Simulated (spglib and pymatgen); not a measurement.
## Pr2ZrS5: a form to analyse

```yaml
crystal:
  lattice:
    - [11.68070, 0.00000, 0.00000]
    - [0.00000, 8.07291, 0.00000]
    - [0.00000, 0.00000, 7.41848]
  atoms:
    - { symbol: Pr, position: [0.67511, 0.49947, 0.53969] }
    - { symbol: Pr, position: [0.32489, 0.50053, 0.46031] }
    - { symbol: Pr, position: [0.82489, 0.50053, 0.03969] }
    - { symbol: Pr, position: [0.17511, 0.49947, 0.96031] }
    - { symbol: Pr, position: [0.17511, 0.00053, 0.96031] }
    - { symbol: Pr, position: [0.82489, 0.99947, 0.03969] }
    - { symbol: Pr, position: [0.32489, 0.99947, 0.46031] }
    - { symbol: Pr, position: [0.67511, 0.00053, 0.53969] }
    - { symbol: Zr, position: [0.50811, 0.75000, 0.07401] }
    - { symbol: Zr, position: [0.49189, 0.25000, 0.92599] }
    - { symbol: Zr, position: [0.99189, 0.25000, 0.57401] }
    - { symbol: Zr, position: [0.00811, 0.75000, 0.42599] }
    - { symbol: S, position: [0.41644, 0.96545, 0.83324] }
    - { symbol: S, position: [0.58356, 0.03455, 0.16676] }
    - { symbol: S, position: [0.08356, 0.03455, 0.33324] }
    - { symbol: S, position: [0.91644, 0.96545, 0.66676] }
    - { symbol: S, position: [0.91644, 0.53455, 0.66676] }
    - { symbol: S, position: [0.08356, 0.46545, 0.33324] }
    - { symbol: S, position: [0.58356, 0.46545, 0.16676] }
    - { symbol: S, position: [0.41644, 0.53455, 0.83324] }
    - { symbol: S, position: [0.68508, 0.75000, 0.84586] }
    - { symbol: S, position: [0.31492, 0.25000, 0.15414] }
    - { symbol: S, position: [0.81492, 0.25000, 0.34586] }
    - { symbol: S, position: [0.18508, 0.75000, 0.65414] }
    - { symbol: S, position: [0.50428, 0.75000, 0.44256] }
    - { symbol: S, position: [0.49572, 0.25000, 0.55744] }
    - { symbol: S, position: [0.99572, 0.25000, 0.94256] }
    - { symbol: S, position: [0.00428, 0.75000, 0.05744] }
    - { symbol: S, position: [0.29381, 0.75000, 0.17404] }
    - { symbol: S, position: [0.70619, 0.25000, 0.82596] }
    - { symbol: S, position: [0.20619, 0.25000, 0.67404] }
    - { symbol: S, position: [0.79381, 0.75000, 0.32596] }
```

Q: What is the symmetry of this crystal? Give space group, standard cell and sites.

A: Orthorhombic, point group mmm, Pearson symbol oP32; the primitive cell holds 32 atoms. Sites, in one of the equivalent choices of origin:

Space group Pnma (No. 62); a = 11.6807 Å, b = 8.0729 Å, c = 7.4185 Å, α = 90.00°, β = 90.00°, γ = 90.00°

```json
[
 {"atom": "Pr", "site": "8d", "symmetry": "1", "x": "0.1751", "y": "0.0005", "z": "0.9603"},
 {"atom": "Zr", "site": "4c", "symmetry": ".m.", "x": "0.0081", "y": "0.7500", "z": "0.4260"},
 {"atom": "S", "site": "8d", "symmetry": "1", "x": "0.0836", "y": "0.0345", "z": "0.3332"},
 {"atom": "S", "site": "4c", "symmetry": ".m.", "x": "0.3149", "y": "0.2500", "z": "0.1541"},
 {"atom": "S", "site": "4c", "symmetry": ".m.", "x": "0.0043", "y": "0.7500", "z": "0.0574"},
 {"atom": "S", "site": "4c", "symmetry": ".m.", "x": "0.2062", "y": "0.2500", "z": "0.6740"}
]
```

Coordinates from mp-1202195 of the Materials Project (computed, not measured). (spglib and pymatgen; tolerance 0.01 Å.)
